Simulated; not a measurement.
Input and output of a self-consistent single point for Os (P-3m1, 2 atoms in the cell) (unnamed code).

Level of theory: PBE, norm-conserving files (source: dft) (plane waves; the unnamed code).

The change in words: lattice scaled by 0.98; basis.ecutwfc: 420 eV → 455 eV; hamiltonian.pseudopotentials: {kind: paw} (the program's default PAW files) → {kind: nc, source: dft}. Reference geometry:
```
CELL_PARAMETERS angstrom
      1.35817    -2.35243     0.00000
      1.35817     2.35243     0.00000
      0.00000     0.00000     4.29840
ATOMIC_POSITIONS crystal
  Os 0.33333 0.66667 0.26163
  Os 0.66667 0.33333 0.75000
```

Reference input (self-consistent single point, DFT, PBE, plane waves, default PAW files): basis.ecutwfc = 420 eV; kpoints.mp_grid.grid = 14 14 8; hamiltonian.xc = pbe; hamiltonian.pseudopotentials = {kind: paw} (the program's default PAW files); scf.occupations.method = fermi_dirac; scf.occupations.width = 0.1 eV. This run's input differs from it in these lines:

Input for the unnamed code:
```diff
@@ -3,10 +3,10 @@
   lattice:
-    - [1.358175, -2.352428, 0.000000]
-    - [1.358175, 2.352428, 0.000000]
-    - [0.000000, 0.000000, 4.298400]
+    - [1.331011, -2.305379, 0.000000]
+    - [1.331011, 2.305379, 0.000000]
+    - [0.000000, 0.000000, 4.212432]
   atoms:
-    - { symbol: Os, position_ang: [1.358175, 0.784144, 1.124599] }
-    - { symbol: Os, position_ang: [1.358175, -0.784144, 3.223800] }
+    - { symbol: Os, position_ang: [1.331011, 0.768461, 1.102107] }
+    - { symbol: Os, position_ang: [1.331011, -0.768461, 3.159324] }
 basis:
-  ecutwfc: 420.0
+  ecutwfc: 455.0
 kpoints:
@@ -17,3 +17,4 @@
   pseudopotentials:
-    kind: paw
+    kind: nc
+    source: dft
 scf:
```

Log, with long lists cut:

```
SCF iter   1: F=—  HF=-5494.347283 eV  |F-HF|=—  |Δ(HF+E_count)|=         —  Δρ=9.72e-2  dr2=1.06e0  ethr=3.10e-3  ⟨swp⟩=4.6  Hψ=13292  notcnv=0
all-band conjugate gradients solve this SCF's bands
preconditioner: auto → none
SCF iter   2: F=—  HF=-5494.059519 eV  |F-HF|=—  |Δ(HF+E_count)|=   2.88e-1  Δρ=4.81e-2  dr2=2.59e-1  ethr=3.10e-3  ⟨swp⟩=2.2  Hψ=7196  notcnv=0
   [... lines left out ...]
SCF iter   5: F=—  HF=-5493.980447 eV  |F-HF|=—  |Δ(HF+E_count)|=   4.60e-4  Δρ=7.21e-4  dr2=2.71e-4  ethr=6.86e-6  ⟨swp⟩=2.0  Hψ=4637  notcnv=0
SCF iter   6: F=—  HF=-5493.980388 eV  |F-HF|=—  |Δ(HF+E_count)|=   5.93e-5  Δρ=1.49e-4  dr2=1.01e-5  ethr=8.46e-7  ⟨swp⟩=2.0  Hψ=5280  notcnv=0
SCF iter   7: F=—  HF=-5493.980388 eV  |F-HF|=—  |Δ(HF+E_count)|=   3.19e-7  Δρ=1.72e-5  dr2=1.03e-7  ethr=3.15e-8  ⟨swp⟩=2.0  Hψ=5369  notcnv=0
SCF iter   8: F=-5493.980388 eV  HF=-5493.980388 eV  |F-HF|=2.81e-10  |Δ(HF+E_count)|=   2.64e-8  Δρ=1.60e-6  dr2=4.64e-10  ethr=3.13e-10  ⟨swp⟩=6.0  Hψ=15794  notcnv=0
SCF 1 converged in 8 iterations: F = -5493.980388 eV  dr2 = 4.64e-10
Free energy (F): -5493.980388 eV
Internal energy: -5493.940190 eV  (E = F + TS)
E sigma→0 (E₀):  -5493.960289 eV
Entropy (-TS):   -0.040199 eV (-20.099 meV/atom)
Fermi energy:    28.857788 eV
--- Forces (eV/Å), atoms counted from 1 ---
  atom   1  Os    -0.00000000    -0.00000000    -1.30646728
  atom   2  Os     0.00000000     0.00000000     1.30646728
--- Stress (GPa, compression-positive) ---
       52.784020      -0.000000       0.000000
        0.000000      52.784020      -0.000000
        0.000000      -0.000000      55.233607
  P = ⅓ Tr σ = 53.6005 GPa (536.005 kbar)
  The stress holds the Pulay correction. Without it, at fixed plane waves, as pw.x and ABINIT print it: P = -83.5319 GPa
```

The run converged in 8 iterations. Against the reference run the pressure goes from 17.72 to 53.60 GPa and the largest force goes from 0.967 to 1.306 eV/Å.

The starting cell has typed, rounded lattice constants, without a prior relaxation at this level. Its lattice was rescaled by up to half a per cent. One atom was moved a little off its site on purpose. For this run, on top of that: lattice scaled by 0.98. Spin polarisation is off. Forces in this geometry exceed 1 eV/Å. The unnamed code's pressure includes its estimate of the finite-basis (Pulay) stress. Without the estimate this run gives -83.53 GPa. The cutoff lies below the one recommended for these files.
